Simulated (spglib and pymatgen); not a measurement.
**Dy3Ni13B2: a form to analyse**

An unreduced description of a crystal follows.

```cif
data_B2Dy3Ni13
_chemical_formula_sum 'B2 Dy3 Ni13'
_space_group_name_H-M_alt 'P 1'
_space_group_IT_number 1
_cell_length_a 13.84963
_cell_length_b 10.90637
_cell_length_c 11.96815
_cell_angle_alpha 24.317
_cell_angle_beta 60.144
_cell_angle_gamma 38.049
loop_
_space_group_symop_operation_xyz
  'x, y, z'
loop_
_atom_site_label
_atom_site_type_symbol
_atom_site_fract_x
_atom_site_fract_y
_atom_site_fract_z
_atom_site_occupancy
B1 B 0.37442 0.21802 0.62898 1
B2 B 0.04109 0.55136 0.62898 1
Dy1 Dy 0.70776 0.88469 0.62898 1
Dy2 Dy 0.70776 0.21240 0.62898 1
Dy3 Dy 0.70776 0.55698 0.62898 1
Ni1 Ni 0.20776 0.25124 0.62898 1
Ni2 Ni 0.70776 0.25124 0.12898 1
Ni3 Ni 0.20776 0.38469 0.12898 1
Ni4 Ni 0.70776 0.88469 0.12898 1
Ni5 Ni 0.20776 0.01814 0.12898 1
Ni6 Ni 0.37442 0.53694 0.62898 1
Ni7 Ni 0.20776 0.88469 0.62898 1
Ni8 Ni 0.04109 0.23244 0.62898 1
Ni9 Ni 0.70776 0.51814 0.12898 1
Ni10 Ni 0.04109 0.87028 0.62898 1
Ni11 Ni 0.20776 0.51814 0.62898 1
Ni12 Ni 0.20776 0.75124 0.12898 1
Ni13 Ni 0.37442 0.89910 0.62898 1
```

Task: Reduce this cell to its standard setting and name the space group.

Result: Hexagonal, point group 6/mmm, Pearson symbol hP18; the primitive cell holds 18 atoms. Sites, in one of the equivalent choices of origin:

Space group P6/mmm (No. 191); a = b = 4.9283 Å, c = 10.9064 Å, α = β = 90.00°, γ = 120.00°

```csv
atom,site,symmetry,x,y,z
Dy,1a,6/mmm,0.0000,0.0000,0.0000
Dy,2e,6mm,0.0000,0.0000,0.3277
Ni,3g,mmm,0.5000,0.5000,0.5000
Ni,4h,3m.,0.3333,0.6667,0.3189
Ni,6i,2mm,0.5000,0.5000,0.1335
B,2c,-6m2,0.3333,0.6667,0.0000
```

Coordinates from mp-542729 of the Materials Project (computed, not measured). Worked out with spglib and pymatgen to 0.01 Å.
